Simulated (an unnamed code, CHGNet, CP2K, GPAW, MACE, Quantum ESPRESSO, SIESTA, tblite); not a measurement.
**Quantum ESPRESSO on BaH9IO5 (P-1) (64 atoms): settings compared**

How far do other settings of Quantum ESPRESSO move the forces in BaH9IO5 (P-1) (64 atoms)? One run of the same program serves as the yardstick.

Main program and level: Quantum ESPRESSO 7.5; the method is named at each step.

## (1) The starting structure

The cell holds 64 atoms: 4 Ba, 36 H, 4 I and 20 O. Cell: a = 12.562 Å, b = 8.061 Å, c = 8.118 Å, α = 90.5°, β = 106.9°, γ = 91.0°. It derives from BaH9IO5 (P-1), repeated 2×1×1. BaH9IO5, space group P-1, structure from the Crystallography Open Database, 2 x 1 x 1 conventional cells; every coordinate displaced by a Gaussian of 0.03 Å; bonds to H set to neutron lengths (C-H 1.089, N-H 1.015, O-H 0.983, B-H 1.19 Å) where the listed ones are shorter. Then every atom was moved at random, 0.02 Å r.m.s. a Cartesian component (hydrogen 0.6 of that).

The yardstick, on the same geometry:

| Quantity | Value |
| --- | --- |
| method | Kohn-Sham DFT, PBE, SSSP efficiency 1.3.0 pseudopotentials, plane waves (Quantum ESPRESSO 7.5); sssp-pbe-1.3.0-efficiency, cutoffs 60/480 Ry, Γ point |
| r.m.s. force component | 1.327 eV/Å |
| longest force | 5.605 eV/Å |
| pressure | 2.584 GPa |
| gap (highest filled to lowest empty level) | 3.549 eV |
| time | 2 min on 2 MPI ranks of Arm Neoverse V2, shared host |
| CPU time | 3.9 min |

## (2) PBE, gbrv-1.5, 40/200 Ry

Method: Kohn-Sham DFT, PBE, GBRV 1.5 ultrasoft pseudopotentials, plane waves.

Input file pw.in:

```
&control
  calculation = 'scf'
  pseudo_dir = './pseudo'
  outdir = './tmp'
  disk_io = 'none'
  tprnfor = .true.
  tstress = .true.
/
&system
  ibrav = 0
  nat = 64
  ntyp = 4
  ecutwfc = 40
  ecutrho = 200
  nosym = .true.
  occupations = 'smearing'
  smearing = 'fd'
  degauss = 0.003675
/
&electrons
  conv_thr = 3.2e-07
  electron_maxstep = 100
  mixing_beta = 0.4
  mixing_mode = 'plain'
  diagonalization = 'david'
/
ATOMIC_SPECIES
Ba 137.327 Ba.upf
H 1.008 H.upf
I 126.904 I.upf
O 15.999 O.upf
CELL_PARAMETERS angstrom
12.56200 0.00000 0.00000
-0.13646 8.05984 0.00000
-2.35585 -0.10649 7.76792
ATOMIC_POSITIONS crystal
Ba 0.08661 0.03268 0.27550
Ba 0.41330 0.95953 0.71549
H 0.15713 0.17697 0.95698
H 0.34171 0.82965 0.04924
H 0.24392 0.28255 0.59383
H 0.25153 0.71555 0.41279
H 0.14116 0.83457 0.67404
H 0.35209 0.15995 0.33250
H 0.17902 0.17201 0.68176
H 0.31806 0.82732 0.30857
H 0.15444 0.83327 0.94185
H 0.34280 0.17130 0.05976
H 0.23223 0.30349 0.17137
H 0.26902 0.70731 0.83003
H 0.07668 0.29514 0.82328
H 0.42086 0.71163 0.16545
H 0.07668 0.71515 0.00849
H 0.42436 0.28241 0.98975
H 0.05741 0.72827 0.54040
H 0.44333 0.26745 0.46915
I 0.08464 0.49340 0.28590
I 0.41536 0.50135 0.71749
O 0.22170 0.16778 0.60124
O 0.27952 0.82800 0.40357
O 0.10617 0.17647 0.84150
O 0.39217 0.81649 0.16224
O 0.24751 0.18709 0.15945
O 0.26162 0.82211 0.85299
O 0.07760 0.83866 0.56938
O 0.42287 0.15852 0.42612
O 0.08953 0.83412 0.99462
O 0.41038 0.15724 0.00033
Ba 0.58788 0.03492 0.27847
Ba 0.91170 0.97056 0.72421
H 0.65568 0.17522 0.94661
H 0.83876 0.82219 0.04023
H 0.74482 0.27526 0.59628
H 0.75227 0.72208 0.40862
H 0.65053 0.83928 0.67075
H 0.85509 0.15911 0.33458
H 0.68114 0.17373 0.68484
H 0.81748 0.83284 0.31257
H 0.65650 0.83367 0.93728
H 0.84542 0.16279 0.05994
H 0.73394 0.29873 0.18158
H 0.76542 0.70937 0.83014
H 0.57011 0.28485 0.82742
H 0.92368 0.70766 0.16992
H 0.57729 0.72163 0.01358
H 0.92480 0.28480 0.99104
H 0.56187 0.73284 0.54004
H 0.94258 0.27289 0.46172
I 0.58129 0.49489 0.27533
I 0.91659 0.50369 0.71565
O 0.72133 0.17176 0.60504
O 0.77772 0.84089 0.40144
[... 4 atom lines left out ...]
O 0.57292 0.85556 0.56806
O 0.92039 0.15915 0.43132
O 0.59110 0.84603 0.99194
O 0.91117 0.17195 0.01314
K_POINTS gamma
```

Launch:

```
> OMP_NUM_THREADS=1 mpirun -np 2 pw.x -in pw.in > output.txt
```

The log of the run:

```text
Program PWSCF
     gamma-point specific algorithms are used
     Parallelization info
     sticks:   dense  smooth     PW     G-vecs:    dense   smooth      PW
     Min        2876    2303    577               126773    90692   11361
     Max        2877    2304    578               126774    90693   11362
     Sum        5753    4607   1155               253547   181385   22723
     bravais-lattice index     =            0
     lattice parameter (alat)  =      23.7387  a.u.
     unit-cell volume          =    5307.4579 (a.u.)^3
     number of atoms/cell      =           64
     number of atomic types    =            4
     number of electrons       =       224.00
     number of Kohn-Sham states=          134
     kinetic-energy cutoff     =      40.0000  Ry
     charge density cutoff     =     200.0000  Ry
     scf convergence threshold =      3.2E-07
     mixing beta               =       0.4000
     number of iterations used =            8  plain     mixing
     Exchange-correlation= SLA  PW   PBE  PBE
                           (   1   4   3   4   0   0   0)
     crystal axes: (cart. coord. in units of alat)
               a(1) = (   1.000000   0.000000   0.000000 )
               a(2) = (  -0.010863   0.641605   0.000000 )
               a(3) = (  -0.187538  -0.008477   0.618367 )
     reciprocal axes: (cart. coord. in units 2 pi/alat)
               b(1) = (  1.000000  0.016931  0.303511 )
               b(2) = ( -0.000000  1.558592  0.021367 )
               b(3) = (  0.000000 -0.000000  1.617164 )
     PseudoPot. # 1 for Ba:
     Pseudo is Ultrasoft + core correction, Zval = 10.0
     PseudoPot. # 2 for H :
     Pseudo is Ultrasoft, Zval =  1.0
     PseudoPot. # 3 for I :
     Pseudo is Ultrasoft + core correction, Zval =  7.0
     PseudoPot. # 4 for O :
     Pseudo is Ultrasoft + core correction, Zval =  6.0
     atomic species   valence    mass     pseudopotential
     Ba               10.00   137.32700     Ba( 1.00)
     H                 1.00     1.00800     H ( 1.00)
     I                 7.00   126.90400     I ( 1.00)
     O                 6.00    15.99900     O ( 1.00)
     No symmetry found
   Cartesian axes
     number of k points=     1  Fermi-Dirac smearing, width (Ry)=  0.0037
                       cart. coord. in units 2pi/alat
        k(    1) = (   0.0000000   0.0000000   0.0000000), wk =   2.0000000
     Dense  grid:   126774 G-vectors     FFT dimensions: ( 108,  72,  72)
     Smooth grid:    90693 G-vectors     FFT dimensions: (  96,  64,  64)
     Check: negative core charge=   -0.000003
     Initial potential from superposition of free atoms
     starting charge     223.9392, renormalised to     224.0000
     negative rho (up, down):  3.810E-01 0.000E+00
     Starting wfcs are  184 randomized atomic wfcs
     Self-consistent Calculation
     iteration #  1     ecut=    40.00 Ry     beta= 0.40
     negative rho (up, down):  3.736E-01 0.000E+00
     total energy              =   -1232.64214329 Ry
     estimated scf accuracy    <       7.73210917 Ry
     iteration #  2     ecut=    40.00 Ry     beta= 0.40
     negative rho (up, down):  3.681E-01 0.000E+00
     total energy              =   -1234.35179809 Ry
     estimated scf accuracy    <       0.43323039 Ry
     iteration #  3     ecut=    40.00 Ry     beta= 0.40
     negative rho (up, down):  3.603E-01 0.000E+00
     total energy              =   -1234.35241963 Ry
     estimated scf accuracy    <       0.13784839 Ry
     iteration #  4     ecut=    40.00 Ry     beta= 0.40
     negative rho (up, down):  3.577E-01 0.000E+00
     total energy              =   -1234.36188351 Ry
     estimated scf accuracy    <       0.01838907 Ry
     iteration #  5     ecut=    40.00 Ry     beta= 0.40
     negative rho (up, down):  3.568E-01 0.000E+00
     total energy              =   -1234.36336352 Ry
     estimated scf accuracy    <       0.00103557 Ry
     iteration #  6     ecut=    40.00 Ry     beta= 0.40
     negative rho (up, down):  3.562E-01 0.000E+00
     total energy              =   -1234.36367409 Ry
     estimated scf accuracy    <       0.00026490 Ry
     iteration #  7     ecut=    40.00 Ry     beta= 0.40
     negative rho (up, down):  3.560E-01 0.000E+00
     total energy              =   -1234.36374797 Ry
     estimated scf accuracy    <       0.00003573 Ry
     iteration #  8     ecut=    40.00 Ry     beta= 0.40
     negative rho (up, down):  3.560E-01 0.000E+00
     total energy              =   -1234.36375161 Ry
     estimated scf accuracy    <       0.00000367 Ry
     iteration #  9     ecut=    40.00 Ry     beta= 0.40
     negative rho (up, down):  3.560E-01 0.000E+00
     total energy              =   -1234.36375325 Ry
     estimated scf accuracy    <       0.00000047 Ry
     iteration # 10     ecut=    40.00 Ry     beta= 0.40
     negative rho (up, down):  3.560E-01 0.000E+00
     End of self-consistent calculation
          k = 0.0000 0.0000 0.0000 ( 11362 PWs)   bands (ev):
   -23.8754 -23.6300 -23.5215 -23.3634 -19.2096 -18.5745 -18.5612 -18.4467
   -18.3856 -18.3142 -18.1995 -18.0638 -18.0084 -17.9505 -17.9071 -17.8618
   -17.7904 -17.7771 -17.3511 -17.0383 -16.4084 -15.6989 -15.6923 -15.1370
    -9.1802  -9.1465  -9.1007  -8.9375  -8.9029  -8.8845  -8.8500  -8.8197
    -8.7444  -8.7155  -8.6452  -8.6096  -8.5925  -8.4856  -8.3766  -8.3276
    -6.9988  -6.5661  -6.4011  -6.2880  -6.2394  -6.2155  -6.0481  -5.9994
    -5.8956  -5.8856  -5.8058  -5.6456  -5.5050  -5.2614  -4.8780  -4.5381
    -3.4140  -3.3211  -3.2791  -3.1473  -3.0704  -3.0189  -2.9688  -2.9294
    -2.8014  -2.7057  -2.6537  -2.6185  -2.5396  -2.5214  -2.4741  -2.3831
    -2.3110  -2.2501  -2.1566  -2.0729  -1.1618  -0.9623  -0.8461  -0.7999
    -0.7181  -0.6609  -0.6579  -0.6039  -0.5855  -0.5296  -0.4628  -0.4476
    -0.3347  -0.2878  -0.2438   0.0284   0.1449   0.2223   0.6314   0.6728
     0.7786   0.8157   0.9498   1.0230   1.1146   1.1596   1.2362   1.2865
     1.4184   1.4432   1.5009   1.6182   1.6373   1.7495   1.9881   2.1391
     5.6893   7.1961   7.2259   7.3000   7.3538   7.4179   7.5075   7.5325
     7.5637   7.6406   7.7149   8.1773   8.2784   8.3729   8.4851   8.5609
     8.6260   8.7010   8.7207   8.7555   8.9772   9.0122
     the Fermi energy is     4.2173 ev
!    total energy              =   -1234.36375343 Ry
     estimated scf accuracy    <       0.00000003 Ry
     smearing contrib. (-TS)   =      -0.00000000 Ry
     internal energy E=F+TS    =   -1234.36375343 Ry
     The total energy is F=E-TS. E is the sum of the following terms:
     one-electron contribution =    -647.80055332 Ry
     hartree contribution      =     415.97319685 Ry
     xc contribution           =    -477.58474063 Ry
     ewald contribution        =    -524.95165633 Ry
     convergence has been achieved in  10 iterations
     negative rho (up, down):  3.560E-01 0.000E+00
     Forces acting on atoms (cartesian axes, Ry/au):
     atom    1 type  1   force =     0.00313324    0.00516239    0.00971394
     atom    2 type  1   force =    -0.01085578    0.00533286    0.00753993
     atom    3 type  2   force =     0.03847920   -0.00098371    0.08030310
     atom    4 type  2   force =    -0.04402141    0.00948783   -0.11088829
     atom    5 type  2   force =     0.01986687    0.04170100   -0.00428060
     atom    6 type  2   force =    -0.00511404   -0.02688021   -0.00843464
     atom    7 type  2   force =     0.04065278   -0.00060518    0.04245807
     atom    8 type  2   force =    -0.03482326    0.02310112   -0.04503204
     atom    9 type  2   force =    -0.06049627   -0.00393762    0.06175843
     atom   10 type  2   force =    -0.01095594   -0.01584548    0.01358799
     atom   11 type  2   force =     0.01153930    0.00054986    0.00059285
     atom   12 type  2   force =     0.04142608   -0.01764642   -0.02055013
[...]
atom   60 type  4   force =    -0.00509734    0.05583255   -0.00178308
     atom   61 type  4   force =     0.07374336   -0.07132711    0.05465642
     atom   62 type  4   force =     0.07785249   -0.06261599    0.09855008
     atom   63 type  4   force =    -0.00453215   -0.08478557    0.00407808
     atom   64 type  4   force =     0.03026859   -0.09900409   -0.00981326
     Total force =     0.855911     Total SCF correction =     0.000276
     Computing stress (Cartesian axis) and pressure
     negative rho (up, down):  3.560E-01 0.000E+00
          total   stress  (Ry/bohr**3)                   (kbar)     P=       39.72
   0.00015803   0.00000348   0.00004844           23.25        0.51        7.13
   0.00000348   0.00041055   0.00001027            0.51       60.39        1.51
   0.00004844   0.00001027   0.00024154            7.13        1.51       35.53
     Message from routine punch:
     Nothing written, as per user request (disk_io='none')
```

Wall time 38 s (2 MPI ranks of Arm Neoverse V2, shared host); peak memory 1 GiB.

Banners, paths, timers and routine set-up lines are dropped from the logs unmarked, and long logs keep their key lines alone; longer cuts are marked.

Compared with the plane-wave run:

```yaml
r_m_s_force_component: 1.588 eV/Å
r_m_s_difference_of_force_components: 330.8 meV/Å
longest_difference_of_force_vectors: 1285 meV/Å
force_difference_over_r_m_s_force: 24.93 %
slope_of_forces_against_the_reference_s: 1.185
correlation_of_force_components: 0.9902
spacing_of_highest_filled_and_lowest_empty_level: 3.55 eV
gap_difference: 0.0017 eV
pressure: 3.972 GPa
pressure_difference: 1.389 GPa
```

Length of the force difference by element (eV/Å):

```csv
element,atoms,mean,most
Ba,4,0.015,0.019
H,36,0.50,1.2
I,4,0.0017,0.0024
O,20,0.62,1.3
```

Levels nearest the highest filled one (eV from it): -1.02, -0.98, -0.90, -0.85, -0.72, -0.70, -0.64, -0.52, -0.50, -0.39, -0.15, 0.00, 3.55, 5.06, 5.09, 5.16, 5.21, 5.28, 5.37, 5.39, 5.42, 5.50, 5.58, 6.04.

The surroundings of O55, which bears the longest force, nearest first, numbered as they follow in the input and with coordinates relative to it.

```
atom      x      y      z  distance (Å)     Fx     Fy  Fz (eV/Å)
 O55   0.00   0.00   0.00          0.00   0.70  -6.44      -2.27
 H37   0.30   0.84  -0.07          0.89   2.36   6.42      -0.51
 H41  -0.69   0.01   0.62          0.93  -3.04   0.09       2.79
 O57  -1.98   0.04   1.82          2.69  -1.91  -0.95      -6.06
Ba34   2.14  -1.63   0.93          2.85   0.12  -0.03      -0.05
Ba33  -0.89  -1.07  -2.54          2.89   0.02   0.24      -0.23
 H39  -1.00  -2.69   0.51          2.91  -1.30   0.83      -0.85
 O61  -1.73  -2.54  -0.29          3.09   1.90  -1.83       1.41
 H35  -1.63  -0.01   2.65          3.11   2.50  -0.24       5.97
```

Forces lie 25 % from the reference's, at 0.32 times its CPU time.

## (3) Summary of results

| Property | Result |
| --- | --- |
| force difference from the reference | QE PBE, gbrv-1.5, 40/200 Ry, 25 % |
| its CPU time | 76 s |

What this shows: PBE on plane waves or a grid with other potentials, cutoffs or grids differs from the reference by 25 % (QE PBE, gbrv-1.5, 40/200 Ry) of the r.m.s. force; potentials, valence shells or grid differ, and the table alone doesn't part them. One electronic-structure run takes under half the reference's CPU time: QE PBE, gbrv-1.5, 40/200 Ry, at 25 % in 76 s against 3.9 min. QE PBE, gbrv-1.5, 40/200 Ry stiffens the forces by a factor of 1.19 while following their directions (correlation 0.990). PBE gaps agree with the reference's 3.55 eV within 0.002 eV. These are spacings on the run's k-points, which needn't hold the band edges. The reference's pressure holds the uncorrected Pulay stress of its 60 Ry basis, so small pressure differences, and their order, may be the reference's own error. The published positions, changed by the recipe (random displacements or longer bonds to H), lie far from the minimum at this level of theory. The reference's pressure of 2.6 GPa belongs to a cell and atoms that aren't relaxed at this level. The electronic-structure runs sample only Γ, in a cell whose shortest periodic width is 8 Å. Spin–orbit coupling is left out, which matters for the levels of the heavy elements.

[Also dropped from logs without a mark: logging warnings of Python, and SIESTA's first energy breakdown and zero terms.]

[Logs are printed without paths, hosts, clocks, repeated set-up lines and the standing remarks that a program may print on its own settings, such as how far it seeks lower states.]

[Hosts, paths, dates, database ids (printed as entryN), source tags and the programs' standing remarks are cut or masked in the printed files.]
